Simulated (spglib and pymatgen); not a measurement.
EuZnSi in P6₃/mmc

Space group P6₃/mmc (No. 194); a = b = 4.2192 Å, c = 8.6483 Å, α = β = 90.00°, γ = 120.00°

```
atom  site  symmetry       x       y       z
----  ----  --------  ------  ------  ------
Eu      2a      -3m.  0.0000  0.0000  0.0000
Zn      2c      -6m2  0.3333  0.6667  0.2500
Si      2d      -6m2  0.6667  0.3333  0.2500
```

**Question.** List all atoms of the conventional cell.

**Answer.** 6 atoms, in fractional coordinates:

| atom | x | y | z |
|---|---|---|---|
| Eu | 0.0000 | 0.0000 | 0.0000 |
| Eu | 0.0000 | 0.0000 | 0.5000 |
| Zn | 0.3333 | 0.6667 | 0.2500 |
| Zn | 0.6667 | 0.3333 | 0.7500 |
| Si | 0.3333 | 0.6667 | 0.7500 |
| Si | 0.6667 | 0.3333 | 0.2500 |

The structure is the DFT-relaxed one (GGA, GGA+U or r2SCAN) of Materials Project entry mp-21234. Worked out with spglib and pymatgen to 0.01 Å.
